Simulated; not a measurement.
## Habitual settings against a tight run: Ni6Ge2B (P1, 9 atoms in the cell)

Self-consistent single point.

```xyz
9
Lattice="6.1405 0.0000 0.0000 -3.0703 5.3178 0.0000 0.0000 0.0000 2.9295" Properties=species:S:1:pos:R:3 pbc="T T T"
Ni     2.3043     4.0513    -0.0384
Ni    -0.7071     1.2676    -0.0351
Ni     1.4563    -0.0051     0.0191
Ni     1.2189     1.9715     1.5272
Ni    -1.9045     3.3077     1.4822
Ni     3.8701    -0.0679     1.4546
Ge     3.0289     1.7748    -0.0144
Ge    -0.0539     3.6312     0.0096
B     -0.0021     0.0223     1.4542
```

Method: LDA (PW92), PAW files made with PBE (plane waves).

Base settings: basis.ecutwfc = 420 eV; kpoints.mp_grid.grid = 4 4 7; hamiltonian.xc = lda; hamiltonian.pseudopotentials = {kind: paw} (the program's default PAW files); scf.occupations.method = cold; scf.occupations.width = 0.272 eV.

Tight run (finer mesh or higher cutoff; not a proven limit): basis.ecutwfc: 420 eV → 590 eV; kpoints.mp_grid.grid: 4 4 7 → 6 6 10; scf.convergence.dr2_threshold: default (1e-07 eV) → 1e-09 eV. It gave Fermi level (on the code's own zero) 17.34 eV; pressure -6.73 GPa; largest force (vector length) 1.364 eV/Å.

Quick runs, as changes from the base:
- A: the base itself
- B: basis.ecutwfc: 420 eV → 250 eV; kpoints.mp_grid.grid: 4 4 7 → 1 1 1; hamiltonian.xc: lda → pbesol; scf.convergence.dr2_threshold: default (1e-07 eV) → 0.001 eV [PBEsol]
- C: basis.ecutwfc: 420 eV → 295 eV; kpoints.mp_grid.grid: 4 4 7 → 4 4 4; scf.occupations.method: cold → fermi_dirac; scf.occupations.width: 0.272 eV → 0.136 eV
- D: basis.ecutwfc: 420 eV → 250 eV; kpoints.mp_grid.grid: 4 4 7 → 6 6 6; scf.occupations.method: cold → methfessel_paxton

Energies are extrapolated to zero smearing width, which holds to low order in the width alone.

Dashes: energy of B, another energy zero.

† marks runs with another functional, U, potentials or spin treatment: their distance from the tight run is not a convergence error alone.

The count of work is k-points × plane waves × bands × iterations; it is no time. 

Pressures in the table are the program's without its Pulay estimate, at a fixed set of plane waves; the tight run's value above holds the estimate.

The starting cell comes from a database of computed structures (which also holds hypothetical and non-ambient phases and stackings), without a prior relaxation at this level. Its atoms were displaced at random from the sites of space group no. 189. Spin polarisation is off. In the base run, with a pressure of about -7 GPa the cell is away from its equilibrium volume at this level. In the base run, forces exceed 1 eV/Å.

```tsv
run	energy less tight (meV/atom)	pressure less tight (GPa)	largest miss in a force vector (eV/Å)	count of work / tight
A	1.3	-0.01	0.014	0.15
B†	–	-185.34	0.877	0.00096
C	336.7	-41.41	0.242	0.050
D	2029.3	-186.57	0.151	0.12
```

Among the runs at the tight run's level, the energy misses run from 1.3 to 2029.3 meV/atom.

Left out of this page: 2 runs of the series outside the window shown, repeating another row's setting, or not comparable.

Keys are those of the program.
